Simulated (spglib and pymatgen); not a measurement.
Space group Imm2 (No. 44); a = 6.624 Å, b = 6.836 Å, c = 9.789 Å, α = 90.00°, β = 90.00°, γ = 90.00°

```csv
atom,site,symmetry,x,y,z
K,2a,mm2,0.0000,0.0000,0.0005
K,2b,mm2,0.5000,0.0000,0.2514
Bi,4d,m..,0.0000,0.2594,0.3617
Pb,4c,.m.,0.2420,0.5000,0.1373
```

The cell is strained by +3 % along [110]; perpendicular directions and fractional coordinates are kept.

### Question
What space group results, and how do the sites split?

### Answer
Monoclinic, point group 2 (order 2, from 4), Pearson symbol mS12. (No energy is implied.) Sites in one of the equivalent settings:

Space group C2 (No. 5); a = 9.5193 Å, b = 9.7892 Å, c = 6.7208 Å, α = γ = 90.00°, β = 133.19°

```json
[
 {"atom": "K", "site": "2a", "symmetry": "2", "x": "0.0000", "y": "0.0005", "z": "0.0000"},
 {"atom": "K", "site": "2b", "symmetry": "2", "x": "0.5000", "y": "0.7514", "z": "0.5000"},
 {"atom": "Bi", "site": "4c", "symmetry": "1", "x": "0.2594", "y": "0.3617", "z": "0.2594"},
 {"atom": "Pb", "site": "4c", "symmetry": "1", "x": "0.0000", "y": "0.6373", "z": "0.2580"}
]
```

Coordinates from mp-1223510 of the Materials Project (computed, not measured). (spglib and pymatgen; tolerance 0.01 Å.)
